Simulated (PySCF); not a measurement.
Gas-phase reaction: 2 BF₃.NH₃ → BH₃ + N₂ + 3 HF + BF₃

Method: PySCF energies (xtb for GFN2) plus ideal-gas RRHO corrections (1 bar). † marks an energy on the PBE0/def2-TZVP geometry and frequencies; other levels use their own. MP2 freezes the core. 6-31G* has spherical d functions here. All species are closed-shell singlets. B3LYP is the form with VWN-RPA correlation. Adducts (BF₃.NH₃) have no counterpoise correction, and HF, PBE, BLYP, B3LYP and PBE0 lack dispersion. BF₃.NH₃: computed as isolated molecules; such fragments, hydroxides, amides, oligomers or adducts are transient or little studied in the gas. MP2 isn't extrapolated to the basis-set limit; its ΔH°(298 K) is 727.5 kJ in def2-SVP and 674.0 kJ in def2-TZVPP. The harmonic model lacks anharmonicity and excited electronic states, which grow with temperature; levels with a mode under 35 cm⁻¹ are left out. Internal rotation in BF₃.NH₃ is treated as a harmonic vibration of one conformer, which makes the entropy rough.

ΔH° and ΔS° at 298 K: B3LYP/6-31G* 791 kJ, 552 J/K; BLYP/def2-TZVP† 623 kJ, 554 J/K; GFN2-xTB 817 kJ, 534 J/K; MP2/def2-SVP† 727 kJ, 554 J/K; PBE/def2-SVP 825 kJ, 543 J/K.

**Question.** With the heat capacities included, give log10 K (1 bar) at 600, 800, 1000, 1400, 1800 K from B3LYP/6-31G*, BLYP/def2-TZVP†, GFN2-xTB, MP2/def2-SVP†, PBE/def2-SVP.

**Answer.** 
| T (K) | B3LYP/6-31G* | BLYP/def2-TZVP† | GFN2-xTB | MP2/def2-SVP† | PBE/def2-SVP |
|---|---|---|---|---|---|
| 600 | -39.9 | -25.1 | -43.2 | -34.3 | -43.4 |
| 800 | -22.6 | -11.6 | -25.4 | -18.4 | -25.4 |
| 1000 | -12.4 | -3.5 | -14.9 | -9.0 | -14.7 |
| 1400 | -0.8 | 5.6 | -3.0 | 1.7 | -2.6 |
| 1800 | 5.5 | 10.5 | 3.5 | 7.5 | 3.9 |
